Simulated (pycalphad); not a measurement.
All values are pycalphad results on the COST 507 light-alloy database (1999) (1 atm), not direct measurements. The data set is of 1999 and partly superseded. Amounts are mole fractions of atoms.

Task: Give the equilibrium state of Al-1.11Ti (at.%) at 600 K.

Result: 
```
T = 600.00 K, P = 101325 Pa, N = 1 mol of atoms
G = -21368 J/mol, H = 6365 J/mol, S = 46.22 J/(mol K)  (SER reference)
chemical potentials (J/mol): Al -19993, Ti -143927
phase             fraction      x(Al)      x(Ti)
FCC_A1              0.9576     0.9995   0.000516
AL3M_D022           0.0424     0.7500     0.2500
```

Task: Give the equilibrium state of Al-1.11Ti (at.%) at 950 K.

Result: 
```
T = 950.00 K, P = 101325 Pa, N = 1 mol of atoms
G = -40276 J/mol, H = 27361 J/mol, S = 71.20 J/(mol K)  (SER reference)
chemical potentials (J/mol): Al -39040, Ti -150385
phase             fraction      x(Al)      x(Ti)
LIQUID              0.9588     0.9992   0.000834
AL3M_D022           0.0412     0.7500     0.2500
```

Database names, with the compositions (at.%) that they take in these runs: AL3M_D022: Al 75 Ti 25. FCC_A1 is fcc.
